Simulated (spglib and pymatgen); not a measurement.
An unreduced description of a crystal follows.

```yaml
crystal:
  lattice:
    - [1.87314, -4.48743, 5.59271]
    - [6.63776, 0.67249, 3.22676]
    - [-0.39289, 10.38531, -1.35620]
  atoms:
    - { symbol: Br, position: [0.32427, 0.54619, 0.89725] }
    - { symbol: Br, position: [0.84947, 0.54619, 0.89725] }
    - { symbol: Br, position: [0.84947, 0.54619, 0.42245] }
    - { symbol: Br, position: [0.37467, 0.02099, 0.42245] }
    - { symbol: Br, position: [0.37467, 0.54619, 0.42245] }
    - { symbol: Br, position: [0.32427, 0.07139, 0.89725] }
    - { symbol: Pd, position: [0.84947, 0.54619, 0.65985] }
    - { symbol: Rb, position: [0.84947, 0.04619, 0.90985] }
    - { symbol: Rb, position: [0.84947, 0.04619, 0.40985] }
```

**Question.** Find the space group, the conventional cell and the occupied Wyckoff positions.

**Answer.** Cubic, point group m-3m, Pearson symbol cF36; the primitive cell holds 9 atoms. Sites, in one of the equivalent choices of origin:

Space group Fm-3m (No. 225); a = b = c = 10.481 Å, α = β = γ = 90.00°

```tsv
atom	site	symmetry	x	y	z
Rb	8c	-43m	0.2500	0.2500	0.2500
Pd	4a	m-3m	0.0000	0.0000	0.0000
Br	24e	4m.m	0.0000	0.0000	0.2374
```

The structure is the DFT-relaxed one (GGA, GGA+U or r2SCAN) of Materials Project entry mp-28084. Analysis: spglib and pymatgen, 0.01 Å.
